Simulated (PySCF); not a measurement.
C3H6O2Si, SMILES C[C@H]1O[SiH2]C1=O.

Geometry optimised at PBE0-D3(BJ)/def2-SVP. The structure was generated by enumeration; whether it is a known compound was not checked.

Vertical ionisation energy (IE) and electron affinity (EA) in eV. Rows of orbital energies are one-electron estimates. Where ΔSCF, EOM or ADC give a negative EA the extra electron is unbound and the value depends on the basis.

```
level                                         IE     EA
-----------------------------------------  -----  -----
−ε(HOMO), −ε(LUMO), HF/def2-TZVP (PySCF)   10.15  -2.36
−ε(HOMO), −ε(LUMO), PBE/def2-TZVP (PySCF)   5.61   2.75
```
